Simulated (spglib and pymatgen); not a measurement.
Yb(Ga$_{2}$Ge)$_{2}$ structure problem

This cell was written in a non-standard basis with a shifted origin.

```
CELL_PARAMETERS angstrom
      0.33813     7.28069    -4.74995
      2.74381    -8.24409    -0.43750
     -5.83361   -13.84376     6.30258
ATOMIC_POSITIONS crystal
  Ga 0.66763 0.22567 0.48409
  Ga 0.00261 0.56065 0.81907
  Ga 0.55146 0.53230 0.86792
  Ga 0.62866 0.60950 0.36792
  Ga 0.89706 0.03230 0.79072
  Ga 0.50261 0.06065 0.31907
  Ga 0.97426 0.10950 0.29072
  Ga 0.16763 0.72567 0.98409
  Ge 0.25595 0.13211 0.57241
  Ge 0.43783 0.31399 0.07241
  Ge 0.39219 0.63211 0.39053
  Ge 0.57407 0.81399 0.89053
  Yb 0.59270 0.15074 0.90916
  Yb 0.09270 0.65074 0.40916
```

### Question
Determine the space group and list the independent atoms.

### Answer
Tetragonal, point group 4mm, Pearson symbol tI28; the primitive cell holds 14 atoms. Sites, in one of the equivalent choices of origin:

Space group I4cm (No. 108); a = 6.1103 Å, b = 6.1103 Å, c = 15.1019 Å, α = 90.00°, β = 90.00°, γ = 90.00°

```
atom  site  symmetry       x       y       z
----  ----  --------  ------  ------  ------
Yb      4b      2.mm  0.0000  0.5000  0.0825
Ga      8c       ..m  0.2886  0.2114  0.2527
Ga      4a       4..  0.0000  0.0000  0.4925
Ga      4a       4..  0.0000  0.0000  0.1575
Ge      8c       ..m  0.1591  0.3409  0.4049
```

Structure: Materials Project mp-1104748, relaxed with DFT. (spglib and pymatgen; tolerance 0.01 Å.)
